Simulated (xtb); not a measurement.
Relaxation of Zn2(CH3)2 (start arrangement: cis-bent). Method: GFN2-xTB in xtb.

```bash
xtb start.xyz --gfn 2 --chrg 0 --uhf 0 --ohess vtight --cycles 600 --iterations 500
```

```xyz
10

Zn    -0.294257    -1.952708     0.217640
Zn     0.459763    -0.354376     1.900016
C     -0.691103    -1.333934    -1.628189
H     -0.515761    -0.260057    -1.698867
H     -0.040264    -1.854102    -2.335495
H     -1.736040    -1.546433    -1.867770
C      0.674784     1.561405     1.419394
H      1.016618     2.120396     2.291037
H      1.411030     1.656139     0.617255
H     -0.284746     1.963809     1.084980
```

Output:

```
   -------------------------------------------------
          |                Calculation Setup                |
           -------------------------------------------------

          program call               : xtb start.xyz --gfn 2 --chrg 0 --uhf 0 --ohess vtight --cycles 600 --iterations 500
          coordinate file            : start.xyz


           -------------------------------------------------
          |                 G F N 2 - x T B                 |
           -------------------------------------------------

        Reference                      10.1021/acs.jctc.8b01176
      * Hamiltonian:
        H0-scaling (s, p, d)           1.850000    2.230000    2.230000
        zeta-weighting                 0.500000
      * Dispersion:
        s8                             2.700000
        a1                             0.520000
        a2                             5.000000
        s9                             5.000000
      * Repulsion:
        kExp                           1.500000    1.000000
        rExp                           1.000000
      * Coulomb:
        alpha                          2.000000
        third order                    shell-resolved
        anisotropic                    true
        a3                             3.000000
        a5                             4.000000
        cn-shift                       1.200000
        cn-exp                         4.000000
        max-rad                        5.000000


          ...................................................
          :                      SETUP                      :
          :.................................................:
          :  # basis functions                  22          :
          :  # atomic orbitals                  22          :
          :  # shells                           14          :
          :  # electrons                        18          :
          :  max. iterations                   500          :
          :  Hamiltonian                  GFN2-xTB          :
          :  restarted?                      false          :
          :  GBSA solvation                  false          :
          :  PC potential                    false          :
          :  electronic temp.          300.0000000     K    :
          :  accuracy                    1.0000000          :
          :  -> integral cutoff          0.2500000E+02      :
          :  -> integral neglect         0.1000000E-07      :
          :  -> SCF convergence          0.1000000E-05 Eh   :
          :  -> wf. convergence          0.1000000E-03 e    :
          :  Broyden damping             0.4000000          :
          :  net charge                          0          :
          :  unpaired electrons                  0          :
          ...................................................

 iter      E             dE          RMSdq      gap      omega  full diag
   1     -8.3872645 -0.838726E+01  0.171E+01    1.43       0.0  T
   2     -8.4063101 -0.190456E-01  0.701E+00    2.17       1.0  T
   3     -8.3482582  0.580519E-01  0.600E+00    1.19       1.0  T
   4     -8.4468060 -0.985478E-01  0.161E+00    1.56       1.0  T
   5     -8.4484436 -0.163758E-02  0.770E-01    1.69       1.0  T
   6     -8.4518246 -0.338101E-02  0.225E-01    1.70       1.0  T
   7     -8.4520298 -0.205165E-03  0.108E-01    1.69       1.0  T
   8     -8.4521055 -0.757169E-04  0.340E-02    1.69       1.0  T
   9     -8.4521064 -0.876971E-06  0.145E-02    1.69       2.2  T
  10     -8.4521065 -0.120606E-06  0.242E-03    1.69      13.0  T
  11     -8.4521065 -0.213207E-08  0.127E-03    1.69      24.9  T
  12     -8.4521065 -0.565370E-08  0.523E-04    1.69      60.4  T
  13     -8.4521065 -0.105208E-08  0.356E-05    1.69     889.2  T

   *** convergence criteria satisfied after 13 iterations ***

         #    Occupation            Energy/Eh            Energy/eV
      -------------------------------------------------------------
         1        2.0000           -0.5462124             -14.8632
       ...           ...                  ...                  ...
         3        2.0000           -0.4541112             -12.3570
         4        2.0000           -0.4413243             -12.0090
         5        2.0000           -0.4411557             -12.0045
         6        2.0000           -0.4398610             -11.9692
         7        2.0000           -0.4384274             -11.9302
         8        2.0000           -0.3942823             -10.7290
         9        2.0000           -0.2977421              -8.1020 (HOMO)
        10                         -0.2354876              -6.4079 (LUMO)
        11                         -0.1200701              -3.2673
        12                         -0.0549116              -1.4942
        13                         -0.0064423              -0.1753
        14                          0.1269983               3.4558
       ...                                ...                  ...
[...]
     5   1 H    1.000 --     3 C    0.971
     6   1 H    1.000 --     3 C    0.971
     7   6 C    3.912 --     8 H    0.980     9 H    0.958    10 H    0.958
                             2 Zn   0.661     1 Zn   0.181     3 C    0.170
     8   1 H    0.998 --     7 C    0.980
     9   1 H    1.000 --     7 C    0.958
    10   1 H    1.000 --     7 C    0.958
 ---------------------------------------------------------------------------

Topologies differ in total number of bonds
Writing topology from bond orders to xtbtopo.mol

molecular dipole:
                 x           y           z       tot (Debye)
 q only:        0.062      -0.922       0.831
   full:        0.038      -0.594       0.529       2.023
molecular quadrupole (traceless):
                xx          xy          yy          xz          yz          zz
 q only:       -0.177      -1.583       0.473      -1.250      -5.749      -0.296
  q+dip:       -0.527      -1.008       0.526      -0.703      -4.100       0.000
   full:        2.018      -2.065      -0.735      -2.089      -5.050      -1.283

           -------------------------------------------------
          |                Geometry Summary                 |
           -------------------------------------------------

      molecular mass/u    :      160.8246814
   center of mass at/Å    :        0.0696298      -0.9684788       0.8895223
  moments of inertia/u·Å² :        0.9084963E+02   0.3621716E+03   0.4467945E+03
rotational constants/cm⁻¹ :        0.1855553E+00   0.4654598E-01   0.3773017E-01

 * 7 selected distances

     #   Z          #   Z                                           value/Å
     1  30 Zn       2  30 Zn                                      2.4334198 (max)
     3   6 C        4   1 H                                       1.0936975
Molecule has the following symmetry elements: (sigma)
It seems to be the Cs point group
     3   6 C        5   1 H                                       1.0860327
     3   6 C        6   1 H                                       1.0860327
     7   6 C        8   1 H                                       1.0833611 (min)
     7   6 C        9   1 H                                       1.0914215
     7   6 C       10   1 H                                       1.0914215

 * 2 distinct bonds (by element types)

   Z      Z             #   av. dist./Å        max./Å        min./Å
   1 H    6 C           6     1.0886611     1.0936975     1.0833611
  30 Zn  30 Zn          1     2.4334198     2.4334198     2.4334198

           -------------------------------------------------
          |               Frequency Printout                |
           -------------------------------------------------
 projected vibrational frequencies (cm⁻¹)
eigval :       -0.00    -0.00     0.00     0.00     0.00     0.00
eigval :        9.85    30.99    36.52    38.90    64.30   180.82
eigval :      360.19   375.02   474.02   506.91   508.13   540.47
eigval :     1206.48  1226.35  1493.87  1494.19  1499.45  1499.80
eigval :     2936.55  2959.69  2962.73  3022.19  3022.53  3052.66
 reduced masses (amu)
   1: 55.21   2: 54.30   3: 56.70   4: 38.94   5: 21.61   6: 31.75   7:  1.77   8: 11.23
   9: 17.39  10: 17.36  11: 37.55  12: 61.23  13: 20.09  14: 20.86  15:  3.06  16:  3.93
  17:  2.98  18:  3.51  19:  3.01  20:  2.78  21:  1.72  22:  1.72  23:  1.72  24:  1.72
  25:  1.71  26:  1.95  27:  1.47  28:  1.50  29:  1.96  30:  1.75
 IR intensities (km·mol⁻¹)
   1:  0.03   2:  0.27   3:  0.11   4:  0.25   5:  1.34   6:  0.33   7:  0.03   8:  0.62
   9:  0.06  10:  0.09  11:  0.37  12:  0.01  13:115.25  14: 46.45  15: 32.69  16: 28.21
  17: 49.33  18: 85.25  19:193.37  20:  2.65  21:  0.00  22:  0.73  23:  0.71  24:  0.60
  25: 26.78  26: 81.47  27: 19.61  28: 76.77  29: 64.35  30: 74.91
 Raman intensities (Ä⁴*amu⁻¹)
   1:  0.00   2:  0.00   3:  0.00   4:  0.00   5:  0.00   6:  0.00   7:  0.00   8:  0.00
   9:  0.00  10:  0.00  11:  0.00  12:  0.00  13:  0.00  14:  0.00  15:  0.00  16:  0.00
  17:  0.00  18:  0.00  19:  0.00  20:  0.00  21:  0.00  22:  0.00  23:  0.00  24:  0.00
  25:  0.00  26:  0.00  27:  0.00  28:  0.00  29:  0.00  30:  0.00
 output can be read by thermo (or use thermo option).
 writing <g98.out> molden fake output.
 recommended (thermochemical) frequency scaling factor: 1.0
           -------------------------------------------------
          |             Thermodynamic Functions             |
           -------------------------------------------------

cs  symmetry found (for desy threshold:  0.10E+00) used in thermo

          ...................................................
          :                      SETUP                      :
          :.................................................:
          :  # frequencies                          24      :
          :  # imaginary freq.                       0      :
          :  linear?                             false      :
          :  only rotor calc.                    false      :
          :  symmetry                               cs      :
          :  rotational number                       1      :
          :  scaling factor                  1.0000000      :
          :  rotor cutoff                   50.0000000 cm⁻¹ :
          :  imag. cutoff                  -20.0000000 cm⁻¹ :
          :.................................................:

    mode    ω/cm⁻¹     T·S(HO)/kcal·mol⁻¹    T·S(FR)/kcal·mol⁻¹   T·S(vib)
   ------------------------------------------------------------------------
       1      9.85    -2.39773 (  0.15%)    -1.53627 ( 99.85%)    -1.53756
       2     30.99    -1.71884 ( 12.86%)    -1.19772 ( 87.14%)    -1.26474
       3     36.52    -1.62175 ( 22.16%)    -1.14915 ( 77.84%)    -1.25387
       4     38.90    -1.58441 ( 26.82%)    -1.13046 ( 73.18%)    -1.25221
       5     64.30    -1.28822 ( 73.22%)    -0.98178 ( 26.78%)    -1.20617
       6    180.82    -0.69168 ( 99.42%)    -0.67564 (  0.58%)    -0.69158
   ------------------------------------------------------------------------

   temp. (K)  partition function   enthalpy   heat capacity  entropy
                                   cal/mol     cal/K/mol   cal/K/mol   J/K/mol
 298.15  VIB  0.761E+05             4096.982     16.863     29.046
         ROT  0.293E+06              888.752      2.981     27.996
         INT  0.223E+11             4985.734     19.844     57.042
         TR   0.197E+28             1481.254      4.968     41.116
         TOT                        6466.9879    24.8122    98.1576   410.6915

       T/K    H(0)-H(T)+PV         H(T)/Eh          T*S/Eh         G(T)/Eh
   ------------------------------------------------------------------------
    298.15    0.103058E-01    0.775177E-01    0.466379E-01    0.308799E-01
   ------------------------------------------------------------------------

         :::::::::::::::::::::::::::::::::::::::::::::::::::::
         ::                  THERMODYNAMIC                  ::
         :::::::::::::::::::::::::::::::::::::::::::::::::::::
         :: total free energy          -8.320399627182 Eh   ::
         ::.................................................::
         :: total energy               -8.351279514894 Eh   ::
         :: zero point energy           0.067211942615 Eh   ::
         :: G(RRHO) w/o ZPVE           -0.036332054902 Eh   ::
         :: G(RRHO) contrib.            0.030879887712 Eh   ::
         :::::::::::::::::::::::::::::::::::::::::::::::::::::

optimized geometry written to: xtbopt.xyz


           -------------------------------------------------
          | TOTAL ENERGY               -8.351279514894 Eh   |
          | TOTAL ENTHALPY             -8.273761771105 Eh   |
          | TOTAL FREE ENERGY          -8.320399627182 Eh   |
          | GRADIENT NORM               0.001473446546 Eh/α |
          | HOMO-LUMO GAP               1.690109173841 eV   |
           -------------------------------------------------
```

xtb reports convergence, but the final gradient norm is 0.0015 Eh/bohr, too large for a stationary point.
